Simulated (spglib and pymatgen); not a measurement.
**YFe₃ in R-3m**

Space group R-3m, hexagonal axes (No. 166); a = b = 5.1469 Å, c = 24.3152 Å, α = β = 90.00°, γ = 120.00°

```json
[
 {"atom": "Y", "site": "6c", "symmetry": "3m", "x": "0.0000", "y": "0.0000", "z": "0.1420"},
 {"atom": "Y", "site": "3a", "symmetry": "-3m", "x": "0.0000", "y": "0.0000", "z": "0.0000"},
 {"atom": "Fe", "site": "18h", "symmetry": ".m", "x": "0.0014", "y": "0.5007", "z": "0.0809"},
 {"atom": "Fe", "site": "6c", "symmetry": "3m", "x": "0.0000", "y": "0.0000", "z": "0.3326"},
 {"atom": "Fe", "site": "3b", "symmetry": "-3m", "x": "0.0000", "y": "0.0000", "z": "0.5000"}
]
```

**Question.** Decompose the zone-centre vibrations into irreducible representations and say which are IR or Raman active.

**Answer.** Point group -3m, 12 atoms in the primitive cell, 36 modes. Γ = 4A1g + A2g + 5Eg + A1u + 6A2u + 7Eu. Acoustic: A2u + Eu. IR active: 5A2u + 6Eu. Raman active: 4A1g + 5Eg. Silent: A2g + A1u. (Labels as in phonopy's character tables, standard setting.)…

The structure is the DFT-relaxed one (GGA, GGA+U or r2SCAN) of Materials Project entry mp-1102392. Analysis: spglib and pymatgen, 0.01 Å.
